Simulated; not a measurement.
Input (B3LYP-D3(BJ)/def2-TZVP):

Input for the program:
```yaml
crystal:
  periodic: [false, false, false]
  atoms:
    - {symbol: C, position_ang: [1.96601888, -0.04946700, 0.02348370]}
    - {symbol: C, position_ang: [0.57907771, -0.38130044, -0.23869574]}
    - {symbol: O, position_ang: [0.32078892, -1.40999237, -0.93508615]}
    - {symbol: C, position_ang: [-0.57244963, 0.50190317, 0.31965868]}
    - {symbol: O, position_ang: [-0.22203995, 1.44806459, 0.96342809]}
    - {symbol: C, position_ang: [-1.97955507, 0.09928933, 0.00949435]}
    - {symbol: H, position_ang: [2.14831392, 0.97650191, -0.32277561]}
    - {symbol: H, position_ang: [2.65476464, -0.75609138, -0.42993541]}
    - {symbol: H, position_ang: [2.10704285, 0.01662186, 1.11044446]}
    - {symbol: H, position_ang: [-2.16167286, 0.09446527, -1.07086697]}
    - {symbol: H, position_ang: [-2.20426509, -0.89614213, 0.40823284]}
    - {symbol: H, position_ang: [-2.65815279, 0.81412665, 0.46870619]}
    - {symbol: H, position_ang: [-0.63457375, -1.57661035, -1.07418699]}
basis:
  gaussian:
    orbitals: def2-TZVP
hamiltonian:
  xc: b3lyp
  dispersion: d3bj
total_charge: 1
phonons: {temperatures: {t_min: 298.15, t_max: 298.15, t_step: 100}}
```

Output:

```
Functional definition: B3LYP
integrals: 0.15 GiB planned
1330 factors; their error is unknown
0.33 GiB of the device are held for the grids
1.23 GiB of device memory are held for the factors and their scratch space
mean field: 1.17 GiB planned
mean field evaluation 1: about -8334.7081 eV, gradient 9.5e1 eV
mean field evaluation 2: about -8322.1122 eV, gradient 1.2e2 eV
mean field evaluation 4: about -8351.2776 eV, gradient 5.8e0 eV
mean field evaluation 8: about -8351.3409 eV, gradient 2.4e-1 eV
mean field evaluation 16: about -8351.3291 eV, gradient 5.1e-4 eV
mean field -8351.32914942 eV, -306.9056855071 hartree, gradient 4.1e-5 eV, S^2 0.000000; 0 other end points of the search recorded, 0 dependent functions left out
the calculation of the forces begins
reference -8351.32940601 eV, -306.9056949364 hartree; 23, 23 occupied and 205, 205 virtual orbitals, 1330 factors
these checks for a lower state are left out or cut short: stability, starts, cluster_reference, orbital_swaps, neighbouring_geometries, increment
integrals: 0.15 GiB planned
1330 factors; their error is unknown
0.32 GiB of the device are held for the grids
1.23 GiB of device memory are held for the factors and their scratch space
mean field: 1.17 GiB planned
mean field -8351.32897401 eV, -306.9056790608 hartree, gradient 2.9e-6 eV, S^2 0.000000; 0 other end points of the search recorded, 0 dependent functions left out
the calculation of the forces begins
reference -8351.32923060 eV, -306.9056884901 hartree; 23, 23 occupied and 205, 205 virtual orbitals, 1330 factors
these checks for a lower state are left out or cut short: stability, starts, cluster_reference, orbital_swaps, neighbouring_geometries, increment
integrals: 0.15 GiB planned
1330 factors; their error is unknown
0.32 GiB of the device are held for the grids
1.23 GiB of device memory are held for the factors and their scratch space
mean field: 1.17 GiB planned
mean field evaluation 32: about -8351.3290 eV, gradient 3.7e-4 eV
mean field -8351.32897032 eV, -306.9056789253 hartree, gradient 2.9e-6 eV, S^2 0.000000; 0 other end points of the search recorded, 0 dependent functions left out
the calculation of the forces begins
reference -8351.32922690 eV, -306.9056883544 hartree; 23, 23 occupied and 205, 205 virtual orbitals, 1330 factors
these checks for a lower state are left out or cut short: stability, starts, cluster_reference, orbital_swaps, neighbouring_geometries, increment
integrals: 0.15 GiB planned
1330 factors; their error is unknown
0.33 GiB of the device are held for the grids
1.23 GiB of device memory are held for the factors and their scratch space
mean field: 1.17 GiB planned
mean field -8351.32903659 eV, -306.9056813607 hartree, gradient 2.9e-6 eV, S^2 0.000000; 0 other end points of the search recorded, 0 dependent functions left out
the calculation of the forces begins
reference -8351.32929317 eV, -306.9056907897 hartree; 23, 23 occupied and 205, 205 virtual orbitals, 1330 factors
these checks for a lower state are left out or cut short: stability, starts, cluster_reference, orbital_swaps, neighbouring_geometries, increment
integrals: 0.15 GiB planned
1330 factors; their error is unknown
0.32 GiB of the device are held for the grids
1.23 GiB of device memory are held for the factors and their scratch space
mean field: 1.17 GiB planned
mean field -8351.32895565 eV, -306.9056783859 hartree, gradient 2.9e-6 eV, S^2 0.000000; 0 other end points of the search recorded, 0 dependent functions left out
[...]
1.23 GiB of device memory are held for the factors and their scratch space
mean field: 1.17 GiB planned
mean field -8351.32913259 eV, -306.9056848885 hartree, gradient 2.9e-6 eV, S^2 0.000000; 0 other end points of the search recorded, 0 dependent functions left out
the calculation of the forces begins
reference -8351.32938918 eV, -306.9056943179 hartree; 23, 23 occupied and 205, 205 virtual orbitals, 1330 factors
these checks for a lower state are left out or cut short: stability, starts, cluster_reference, orbital_swaps, neighbouring_geometries, increment
integrals: 0.15 GiB planned
1330 factors; their error is unknown
0.33 GiB of the device are held for the grids
1.23 GiB of device memory are held for the factors and their scratch space
mean field: 1.17 GiB planned
mean field -8351.32903763 eV, -306.9056813989 hartree, gradient 2.9e-6 eV, S^2 0.000000; 0 other end points of the search recorded, 0 dependent functions left out
the calculation of the forces begins
reference -8351.32929419 eV, -306.9056908272 hartree; 23, 23 occupied and 205, 205 virtual orbitals, 1330 factors
these checks for a lower state are left out or cut short: stability, starts, cluster_reference, orbital_swaps, neighbouring_geometries, increment
integrals: 0.15 GiB planned
1330 factors; their error is unknown
0.32 GiB of the device are held for the grids
1.23 GiB of device memory are held for the factors and their scratch space
mean field: 1.17 GiB planned
mean field -8351.32906585 eV, -306.9056824358 hartree, gradient 2.9e-6 eV, S^2 0.000000; 0 other end points of the search recorded, 0 dependent functions left out
the calculation of the forces begins
reference -8351.32932246 eV, -306.9056918660 hartree; 23, 23 occupied and 205, 205 virtual orbitals, 1330 factors
these checks for a lower state are left out or cut short: stability, starts, cluster_reference, orbital_swaps, neighbouring_geometries, increment
integrals: 0.15 GiB planned
1330 factors; their error is unknown
0.32 GiB of the device are held for the grids
1.23 GiB of device memory are held for the factors and their scratch space
mean field: 1.17 GiB planned
mean field evaluation 320: about -8351.3291 eV, gradient 2.1e-6 eV
mean field -8351.32908761 eV, -306.9056832353 hartree, gradient 2.9e-6 eV, S^2 0.000000; 0 other end points of the search recorded, 0 dependent functions left out
the calculation of the forces begins
reference -8351.32934423 eV, -306.9056926660 hartree; 23, 23 occupied and 205, 205 virtual orbitals, 1330 factors
these checks for a lower state are left out or cut short: stability, starts, cluster_reference, orbital_swaps, neighbouring_geometries, increment
integrals: 0.15 GiB planned
1330 factors; their error is unknown
0.32 GiB of the device are held for the grids
1.23 GiB of device memory are held for the factors and their scratch space
mean field: 1.17 GiB planned
mean field -8351.32907005 eV, -306.9056825902 hartree, gradient 2.9e-6 eV, S^2 0.000000; 0 other end points of the search recorded, 0 dependent functions left out
the calculation of the forces begins
reference -8351.32932659 eV, -306.9056920180 hartree; 23, 23 occupied and 205, 205 virtual orbitals, 1330 factors
these checks for a lower state are left out or cut short: stability, starts, cluster_reference, orbital_swaps, neighbouring_geometries, increment
integrals: 0.15 GiB planned
1330 factors; their error is unknown
0.33 GiB of the device are held for the grids
1.23 GiB of device memory are held for the factors and their scratch space
mean field: 1.18 GiB planned
mean field -8351.32909863 eV, -306.9056836405 hartree, gradient 2.9e-6 eV, S^2 0.000000; 0 other end points of the search recorded, 0 dependent functions left out
the calculation of the forces begins
reference -8351.32935519 eV, -306.9056930688 hartree; 23, 23 occupied and 205, 205 virtual orbitals, 1330 factors
these checks for a lower state are left out or cut short: stability, starts, cluster_reference, orbital_swaps, neighbouring_geometries, increment
integrals: 0.15 GiB planned
1330 factors; their error is unknown
0.33 GiB of the device are held for the grids
1.23 GiB of device memory are held for the factors and their scratch space
mean field: 1.17 GiB planned
mean field -8351.32913619 eV, -306.9056850207 hartree, gradient 2.9e-6 eV, S^2 0.000000; 0 other end points of the search recorded, 0 dependent functions left out
the calculation of the forces begins
reference -8351.32939280 eV, -306.9056944510 hartree; 23, 23 occupied and 205, 205 virtual orbitals, 1330 factors
these checks for a lower state are left out or cut short: stability, starts, cluster_reference, orbital_swaps, neighbouring_geometries, increment
integrals: 0.15 GiB planned
1330 factors; their error is unknown
0.33 GiB of the device are held for the grids
1.23 GiB of device memory are held for the factors and their scratch space
mean field: 1.17 GiB planned
mean field evaluation 352: about -8351.3291 eV, gradient 2.9e-6 eV
mean field -8351.32909187 eV, -306.9056833922 hartree, gradient 2.9e-6 eV, S^2 0.000000; 0 other end points of the search recorded, 0 dependent functions left out
the calculation of the forces begins
reference -8351.32934846 eV, -306.9056928215 hartree; 23, 23 occupied and 205, 205 virtual orbitals, 1330 factors
these checks for a lower state are left out or cut short: stability, starts, cluster_reference, orbital_swaps, neighbouring_geometries, increment
integrals: 0.15 GiB planned
1330 factors; their error is unknown
0.33 GiB of the device are held for the grids
1.23 GiB of device memory are held for the factors and their scratch space
mean field: 1.17 GiB planned
mean field -8351.32916053 eV, -306.9056859153 hartree, gradient 2.9e-6 eV, S^2 0.000000; 0 other end points of the search recorded, 0 dependent functions left out
the calculation of the forces begins
reference -8351.32941711 eV, -306.9056953445 hartree; 23, 23 occupied and 205, 205 virtual orbitals, 1330 factors
these checks for a lower state are left out or cut short: stability, starts, cluster_reference, orbital_swaps, neighbouring_geometries, increment
integrals: 0.15 GiB planned
1330 factors; their error is unknown
0.33 GiB of the device are held for the grids
1.23 GiB of device memory are held for the factors and their scratch space
mean field: 1.17 GiB planned
mean field -8351.32907525 eV, -306.9056827811 hartree, gradient 2.9e-6 eV, S^2 0.000000; 0 other end points of the search recorded, 0 dependent functions left out
the calculation of the forces begins
reference -8351.32933183 eV, -306.9056922103 hartree; 23, 23 occupied and 205, 205 virtual orbitals, 1330 factors
these checks for a lower state are left out or cut short: stability, starts, cluster_reference, orbital_swaps, neighbouring_geometries, increment
integrals: 0.15 GiB planned
1330 factors; their error is unknown
0.33 GiB of the device are held for the grids
1.23 GiB of device memory are held for the factors and their scratch space
mean field: 1.17 GiB planned
mean field -8351.32908371 eV, -306.9056830922 hartree, gradient 2.9e-6 eV, S^2 0.000000; 0 other end points of the search recorded, 0 dependent functions left out
the calculation of the forces begins
reference -8351.32934030 eV, -306.9056925215 hartree; 23, 23 occupied and 205, 205 virtual orbitals, 1330 factors
Total energy: -8351.76674858 eV, -306.9217669794 hartree
Atom 0 at     1.966019    -0.049467     0.023484 Å, force     0.000962     0.000794     0.000559 eV/Å
Atom 1 at     0.579078    -0.381300    -0.238696 Å, force    -0.000186    -0.000370    -0.000253 eV/Å
Atom 2 at     0.320789    -1.409992    -0.935086 Å, force     0.000060     0.000589     0.000396 eV/Å
Atom 3 at    -0.572450     0.501903     0.319659 Å, force    -0.000467    -0.000061    -0.000054 eV/Å
Atom 4 at    -0.222040     1.448065     0.963428 Å, force     0.000434    -0.000059    -0.000027 eV/Å
Atom 5 at    -1.979555     0.099289     0.009494 Å, force     0.000076     0.000277     0.000187 eV/Å
Atom 6 at     2.148314     0.976502    -0.322776 Å, force    -0.000030    -0.000278    -0.000128 eV/Å
Atom 7 at     2.654765    -0.756091    -0.429935 Å, force    -0.000390    -0.000018    -0.000023 eV/Å
Atom 8 at     2.107043     0.016622     1.110444 Å, force    -0.000027    -0.000224    -0.000210 eV/Å
Atom 9 at    -2.161673     0.094465    -1.070867 Å, force     0.000037     0.000049    -0.000358 eV/Å
Atom 10 at    -2.204265    -0.896142     0.408233 Å, force     0.000021    -0.000313     0.000183 eV/Å
Atom 11 at    -2.658153     0.814127     0.468706 Å, force    -0.000243    -0.000015    -0.000017 eV/Å
Atom 12 at    -0.634574    -1.576610    -1.074187 Å, force    -0.000245    -0.000371    -0.000256 eV/Å
Dipole moment:    -0.033200    -0.576145    -0.386822 e Å
Vibrations: 23.41 87.19 141.53 239.43 340.87 364.51 478.32 538.06 591.64 677.23 757.11 925.85 973.50 1008.48 1062.78 1112.61 1173.07 1325.83 1390.49 1406.19 1423.13 1436.42 1458.92 1466.25 1593.72 1816.10 3011.63 3015.04 3041.65 3070.06 3151.74 3172.98 3593.62 cm⁻¹, zero-point energy 2.843538 eV
```

It need not be the lowest isomer of its formula.
